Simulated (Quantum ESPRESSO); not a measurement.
Quantum ESPRESSO 7.5, DFT, PBE, plane waves, SSSP 1.1.2 efficiency PBE: wurtzite GaN, atoms displaced (Ga10N10), 20 atoms. Basis and mesh were picked for this test and aren't claimed converged.

```yaml
cell: 3.19, 3.19, 25.93 Å; 90, 90, 120°
distance_to_the_nearest_atom: 1.64 to 1.90 Å
task: scf
k mesh: 5×5×1
ecutwfc: 45 Ry
ecutrho: 360 Ry
occupations: fixed
conv_thr: 2e-08 Ry
tprnfor: true
tstress: false
k-point pools (-nk): 8
diagonalization: david (default)
mixing_ndim: 8 (default)
k-points computed: 13
bands: 90
electrons: 180
G-vectors of the density: 177835
FFT grid: 40×40×300
```

One run each.

All on 8 ranks. The settings tried:
- mixing_mode = plain (default), mixing_beta = 0.7 (default)
- mixing_mode = plain, mixing_beta = 1
- mixing_mode = plain, mixing_beta = 0.4
- mixing_mode = plain, mixing_beta = 0.2
- mixing_mode = TF, mixing_beta = 0.1
- mixing_mode = plain, mixing_beta = 0.1
- mixing_mode = TF, mixing_beta = 0.2

Q: Which settings need the fewest SCF iterations, which the most, and do any fail to converge?

A: Fewest SCF iterations: mixing_mode = plain, mixing_beta = 0.4 (22). Most among those that reach the base run's result: mixing_mode = TF, mixing_beta = 0.2 (94). No convergence: mixing_mode = TF, mixing_beta = 0.1 (not converged after the 100 iterations allowed).

| setting | SCF iterations | end |
|---|---|---|
| mixing_mode = plain, mixing_beta = 0.4 | 22 | converged |
| mixing_mode = plain (default), mixing_beta = 0.7 (default) | 27 | converged |
| mixing_mode = plain, mixing_beta = 0.2 | 33 | converged |
| mixing_mode = plain, mixing_beta = 1 | 47 | converged |
| mixing_mode = plain, mixing_beta = 0.1 | 63 | converged |
| mixing_mode = TF, mixing_beta = 0.2 | 94 | converged |
| mixing_mode = TF, mixing_beta = 0.1 | 100 | not converged |

10 planned settings were not run, for want of time.
